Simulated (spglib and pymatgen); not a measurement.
```cif
data_Er4O16Ta4
_chemical_formula_sum 'Er4 Ta4 O16'
_space_group_name_H-M_alt 'C2/c'
_space_group_IT_number 15
_space_group_name_Hall '-C 2yc'
_cell_length_a 6.94641
_cell_length_b 10.86374
_cell_length_c 5.03997
_cell_angle_alpha 90.000
_cell_angle_beta 130.917
_cell_angle_gamma 90.000
loop_
_atom_site_label
_atom_site_type_symbol
_atom_site_symmetry_multiplicity
_atom_site_Wyckoff_symbol
_atom_site_fract_x
_atom_site_fract_y
_atom_site_fract_z
_atom_site_occupancy
Er1 Er 4 e 0.00000 0.63142 0.25000 1
Ta1 Ta 4 e 0.00000 0.10294 0.25000 1
O1 O 8 f 0.24522 0.03142 0.71646 1
O2 O 8 f 0.16072 0.21128 0.16111 1
```

Problem. Do the factor-group analysis of the Γ-point phonons.

Solution. Point group 2/m, 12 atoms in the primitive cell, 36 modes. Γ = 8Ag + 10Bg + 8Au + 10Bu. Acoustic: Au + 2Bu. IR active: 7Au + 8Bu. Raman active: 8Ag + 10Bg. Silent: none. (Labels as in phonopy's character tables, standard setting.)

The structure is the DFT-relaxed one (GGA, GGA+U or r2SCAN) of Materials Project entry mp-5503. Analysis: spglib and pymatgen, 0.01 Å.
